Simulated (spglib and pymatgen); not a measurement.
```yaml
crystal:
  lattice:
    - [3.30545, 1.90840, 6.17637]
    - [-3.30545, 1.90840, 6.17637]
    - [0.00000, -3.81680, 6.17637]
  atoms:
    - { symbol: Al, position: [0.99924, 0.99924, 0.99924] }
    - { symbol: Al, position: [0.33612, 0.33612, 0.33612] }
    - { symbol: Zn, position: [0.49511, 0.81900, 0.18468] }
    - { symbol: Zn, position: [0.18468, 0.49511, 0.81900] }
    - { symbol: Zn, position: [0.81900, 0.18468, 0.49511] }
    - { symbol: S, position: [0.36041, 0.70774, 0.04775] }
    - { symbol: S, position: [0.04775, 0.36041, 0.70774] }
    - { symbol: S, position: [0.70774, 0.04775, 0.36041] }
    - { symbol: S, position: [0.21156, 0.21156, 0.21156] }
    - { symbol: S, position: [0.54738, 0.54738, 0.54738] }
    - { symbol: S, position: [0.87458, 0.87458, 0.87458] }
```

**Question.** Give the reciprocal lattice vectors (with 2π) and the volume of the Brillouin zone.

**Answer.** rows in 1/Å:
```
 0.9504   0.5487   0.3391
-0.9504   0.5487   0.3391
 0.0000  -1.0975   0.3391
```

Zone volume 1.061 Å⁻³.

**Question.** Reduce the Γ-centred 8×8×8 Monkhorst–Pack mesh by symmetry and time reversal: how many points are left?

**Answer.** 90 of 512.

Structure: Materials Project mp-1228987, relaxed with DFT. Analysis: spglib and pymatgen, 0.01 Å.
